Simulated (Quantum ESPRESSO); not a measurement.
Quadrupole interaction in TlAsF6 (changed cell)

```xyz
8
Lattice="3.7579 2.1696 2.4331 -3.7579 2.1696 2.4331 0.0000 -4.3393 2.4331" Properties=species:S:1:pos:R:3 pbc="T T T"
Tl     0.0000     0.0000     0.0000
As     0.0000     0.0000     3.6496
F     -0.3443     1.3942     4.6778
F      0.3443    -1.3942     2.6214
F     -1.0353    -0.9952     4.6778
F      1.0353     0.9952     2.6214
F      1.3795    -0.3990     4.6778
F     -1.3795     0.3990     2.6214
```
The cell was made here from a computed Materials Project entry: strained by -2 % along the unique axis and by +1 % across it, atoms relaxed (PBE without dispersion, pw.x of a modified build of Quantum ESPRESSO, symmetry kept). The parent is TlAsF6 in R-3; whether this form has been observed was not checked. Stability against distortions was not tested.

Computed: field gradients by PBE PAW (JTH datasets; density from pw.x of Quantum ESPRESSO, gradients reconstructed from it by a script), 22.5 Ha, k-mesh 5×5×5 through Γ.

| site | site symmetry | Vzz (a.u.) | η_Q | ∣C_Q∣ (MHz) |
|---|---|---|---|---|
| Tl (atom 1) | -3 | -0.199 | 0.00 | – |
| As (atom 2) | -3 | -0.040 | 0.00 | 2.98 (⁷⁵As) |
| F (atoms 3, 4, 5, 6, 7, 8) | 1 | 2.099 | 0.09 | – |

Quadrupole moments taken as inputs (sizes, barn, from the tables of PySCF and pymatgen): ⁷⁵As 0.314.

Principal values are ordered |Vxx| ≤ |Vyy| ≤ |Vzz|, η = (Vxx − Vyy)/Vzz, and C_Q = eQVzz/h is given by its size. Cores are frozen. Against all-electron runs on small test molecules, this scheme's |Vzz| missed by −8 % on As, −6 to +4 % (−29 % in KF) on F. Tl had no test against all-electron runs. Spin–orbit coupling is left out, a limit on Tl.
